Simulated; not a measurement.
A self-consistent single point of Yb4As2O (P1, 7 atoms in the cell) with the unnamed code

Method: LDA (PW92), PAW files made with PBE (plane waves; the unnamed code).

This input was run:

Input for the unnamed code:
```yaml
# Yb4As2O
crystal:
  lattice:
    - [-2.25775500, 2.25775500, 7.65480000]
    - [2.25775500, -2.25775500, 7.65480000]
    - [2.25775500, 2.25775500, -7.65480000]
  atoms:
    - { symbol: Yb, position: [0.81683400, 0.82528200, -0.01797900] }
    - { symbol: Yb, position: [0.16368300, 0.17909200, 0.00419100] }
    - { symbol: Yb, position: [0.49264400, 0.00061200, 0.49147600] }
    - { symbol: Yb, position: [0.01360100, 0.51778600, 0.53123800] }
    - { symbol: As, position: [0.64424000, 0.62131200, -0.00465600] }
    - { symbol: As, position: [0.36547200, 0.34261400, -0.02243200] }
    - { symbol: O, position: [0.00352600, 0.01330200, 0.01816200] }
basis:
  ecutwfc: 420.0
kpoints:
  mp_grid: { grid: [6, 6, 8] }
hamiltonian:
  xc: lda
  pseudopotentials: { paw: { folder: ./paw }, kind: paw }
scf:
  occupations: { method: gaussian, width: 0.01 }
output:
  forces: true
  eigenvalues: true
  stress: true
```

Log, with long lists cut:

```
WARN dft: RAYON_NUM_THREADS=1 ignored (pool sized by the plan → 1); use --threads N
basis.fft_grid_basis auto: the FFT boxes are laid along the combinations [[1, 0, 1], [0, 1, 1], [0, 0, 1]] of the cell's own vectors, 4.516, 4.516 and 8.294 Å …
Pseudopotentials: kind: paw
Pseudopotential: Yb, paw, valence charge 24
Pseudopotential: As, paw, valence charge 15
Pseudopotential: O, paw, valence charge 6
Crystal: 7 atoms, lattice volume = 156.080 Å³
Basis set: ecut = 420 eV, 3073 PW (Γ), FFT grids on a1+a3, a2+a3, a3
Bands: 80, of which v1, the nominal top of the filled ones, is band 66 counted from 1 (65 counted from 0)
Symmetry: 1 space group operations
Space group: P1 (ITA 1), of the structure as read, at distance tolerance 5.4e-5 Å
k-points: 148 of 288 (time reversal used)
PAW frozen core: Yb, regenerated for the run's functional, and the local potential with it
PAW frozen core: As, regenerated for the run's functional, and the local potential with it
PAW frozen core: O, regenerated for the run's functional, and the local potential with it
Initial density: superposition of atomic densities (chi_scale 0.1, normalization cell, long waves kept (reshape's long-wave potential 0.70 eV rms))
Initial wavefunctions: pseudopotential atomic-orbital guess
Eigensolver: davidson
Functional: x = slater, c = lda
SCF iter   1: F=—  HF=-64359.233861 eV  |F-HF|=—  |Δ(HF+E_count)|=         —  Δρ=1.78e-1  dr2=6.28e1  ethr=3.10e-3  ⟨swp⟩=6.0  Hψ=49230  notcnv=0  defer=4
all-band conjugate gradients solve this SCF's bands
preconditioner: auto → Kerker (q_TF=auto, 2.653 Å⁻¹)
SCF iter   2: F=—  HF=-64357.352773 eV  |F-HF|=—  |Δ(HF+E_count)|=    1.88e0  Δρ=1.19e-1  dr2=2.79e1  ethr=3.10e-3  ⟨swp⟩=3.2  Hψ=20924  notcnv=0  defer=1075
SCF iter   3: F=—  HF=-64356.787099 eV  |F-HF|=—  |Δ(HF+E_count)|=   5.66e-1  Δρ=1.25e-1  dr2=2.66e1  ethr=3.10e-3  ⟨swp⟩=3.3  Hψ=21903  notcnv=0  defer=1075
SCF iter   4: F=—  HF=-64355.697671 eV  |F-HF|=—  |Δ(HF+E_count)|=    1.09e0  Δρ=3.54e-2  dr2=2.03e0  ethr=3.10e-3  ⟨swp⟩=3.2  Hψ=17495  notcnv=0  defer=1066
SCF iter   5: F=—  HF=-64355.442651 eV  |F-HF|=—  |Δ(HF+E_count)|=   2.55e-1  Δρ=1.73e-2  dr2=4.69e-1  ethr=1.53e-3  ⟨swp⟩=2.8  Hψ=13836  notcnv=0  defer=1066
SCF iter   6: F=—  HF=-64355.359115 eV  |F-HF|=—  |Δ(HF+E_count)|=   8.35e-2  Δρ=6.78e-3  dr2=1.06e-1  ethr=3.56e-4  ⟨swp⟩=4.3  Hψ=24084  notcnv=0  defer=1052
SCF iter   7: F=—  HF=-64355.344294 eV  |F-HF|=—  |Δ(HF+E_count)|=   1.48e-2  Δρ=3.54e-3  dr2=2.76e-2  ethr=8.02e-5  ⟨swp⟩=4.1  Hψ=21243  notcnv=0  defer=1052
   [... 3 lines left out ...]
SCF iter  11: F=—  HF=-64355.337616 eV  |F-HF|=—  |Δ(HF+E_count)|=   9.15e-5  Δρ=5.60e-4  dr2=6.22e-4  ethr=1.31e-6  ⟨swp⟩=1.9  Hψ=12748  notcnv=0  defer=1052
SCF iter  12: F=—  HF=-64355.337560 eV  |F-HF|=—  |Δ(HF+E_count)|=   5.67e-5  Δρ=1.71e-4  dr2=4.89e-5  ethr=4.72e-7  ⟨swp⟩=2.2  Hψ=17747  notcnv=0  defer=1052
SCF iter  13: F=—  HF=-64355.337561 eV  |F-HF|=—  |Δ(HF+E_count)|=   1.46e-6  Δρ=3.79e-5  dr2=4.02e-6  ethr=3.71e-8  ⟨swp⟩=2.1  Hψ=21158  notcnv=0  defer=1052
SCF iter  14: F=—  HF=-64355.337562 eV  |F-HF|=—  |Δ(HF+E_count)|=   1.31e-6  Δρ=3.46e-5  dr2=2.27e-6  ethr=3.05e-9  ⟨swp⟩=2.8  Hψ=20742  notcnv=0  defer=1052
SCF iter  15: F=—  HF=-64355.337562 eV  |F-HF|=—  |Δ(HF+E_count)|=   3.14e-7  Δρ=7.15e-6  dr2=2.12e-7  ethr=1.72e-9  ⟨swp⟩=2.4  Hψ=20800  notcnv=0  defer=1052
SCF iter  16: F=—  HF=-64355.337562 eV  |F-HF|=—  |Δ(HF+E_count)|=   6.09e-9  Δρ=5.31e-6  dr2=1.72e-7  ethr=7.58e-11  ⟨swp⟩=18.8  Hψ=94630  notcnv=0
SCF iter  17: F=-64355.337562 eV  HF=-64355.337562 eV  |F-HF|=7.36e-8  |Δ(HF+E_count)|=   2.43e-8  Δρ=3.09e-6  dr2=4.47e-8  ethr=7.58e-11  ⟨swp⟩=5.1  Hψ=67688  notcnv=0
SCF 1 converged in 17 iterations: F = -64355.337562 eV  dr2 = 4.47e-8
SCF converged after 17 iterations
Free energy (F): -64355.337562 eV
Harris-Foulkes:  -64355.337562 eV  (|F-HF|=7.36e-8)
Internal energy: -64355.337498 eV  (E = F + TS)
E sigma→0 (E₀):  -64355.337530 eV
Entropy (-TS):   -0.000064 eV (-0.009 meV/atom)
Fermi energy:    13.034295 eV
--- Per-component energies (eV) ---
  E_band       = -149.582883
  E_kinetic    = 1750.641535
  E_local      = -30037.072022  (includes V_loc(G=0)·N_el)
  E_nonlocal   = 3133.906063
  E_hartree    = 13609.212685
  E_xc         = -853.418851
  E_vxc        = -991.808521  (∫ρ·V_xc dr)
  E_paw        = -33170.098265  (= ΣΔE_a)
  E_vpaw       = -1223.701731  (= ΣTr[D̂ρ^β])
  E_aug_tail   = 0.000807  (compensation charges beyond the density's cutoff)
  E_ewald      = -18801.481124
  E_core_change = 12.971675  (= ΣΔE_core)
  E_smearing   = -0.000064  (= −TS)
  E_closure    = -0.000000  (closes the sum)
  Σ components = -64355.337562   (vs F -64355.337562, Δ=0.00e0)
--- Forces (eV/Å), atoms counted from 1 ---
  atom   1  Yb     0.11095389     0.07294698     0.01895366
  atom   2  Yb    -0.03471682     0.00412646     0.07834860
  atom   3  Yb     0.18882876     0.70206047    -0.05724319
  atom   4  Yb    -0.59513775    -0.36816483    -0.02470838
  atom   5  As     0.20405516    -0.07798866    -0.04023345
  atom   6  As     0.30326961     0.03232211    -0.01614074
  atom   7  O     -0.17725382    -0.36529970     0.04102155
  max |Σ_I F_I| component: 2.84e-6 eV/Å
--- Stress (GPa, compression-positive) ---
       -5.255773      -0.077077      -0.192102
       -0.077076      -5.123881      -0.155773
       -0.192102      -0.155773      -6.205290
  P = ⅓ Tr σ = -5.5283 GPa (-55.283 kbar)
  The stress holds the Pulay correction. Without it, at fixed plane waves, as pw.x and ABINIT print it: P = -5.6856 GPa
--- Band table (eV; the first three rows and the last of 148) ---
  k-point 0: bands = ["-38.6275", "-38.6179", "-38.4655", "-38.3757", "-22.4361", "-22.4336", "-22.4217", "-22.4209", "-22.4173", "-22.4159", "-22.4133", "-22.4017", "-22.4004", "-22.3971", "-11.3247", "-11.2883", "-11.2107", "-11.1112", "-11.0314", [...]
  k-point 1: bands = ["-38.6271", "-38.6179", "-38.4594", "-38.3819", "-22.4361", "-22.4336", "-22.4217", "-22.4209", "-22.4173", "-22.4159", "-22.4132", "-22.4017", "-22.4004", "-22.3971", "-11.4333", "-11.2241", "-11.2041", "-11.0693", "-11.0477", [...]
  k-point 2: bands = ["-38.6262", "-38.6177", "-38.4445", "-38.3968", "-22.4362", "-22.4334", "-22.4217", "-22.4209", "-22.4173", "-22.4160", "-22.4131", "-22.4017", "-22.4004", "-22.3971", "-11.7312", "-11.1799", "-11.1431", "-11.0855", "-11.0243", [...]
  k-point 147: bands = ["-38.6269", "-38.6186", "-38.4654", "-38.3757", "-22.4361", "-22.4336", "-22.4217", "-22.4209", "-22.4173", "-22.4159", "-22.4133", "-22.4017", "-22.4004", "-22.3971", "-11.3281", "-11.2929", "-11.2286", "-11.0671", [...]
```

The run converged in 17 iterations.

The starting cell comes from a database of computed structures (which also holds hypothetical and non-ambient phases and stackings), without a prior relaxation at this level. Its atoms were displaced at random from the sites of space group no. 139. Spin-orbit coupling is off. Spin polarisation is off, so a magnetic state, if there is one, cannot be reached. The f electrons are in the valence without U or exact exchange, which can misplace them near the Fermi level. Spin-orbit terms, which matter for f shells, are left out. With a pressure of about -6 GPa the cell is away from its equilibrium volume at this level. The unnamed code's pressure includes its estimate of the finite-basis (Pulay) stress.

Cost on one core of a shared machine: roughly 3 min.
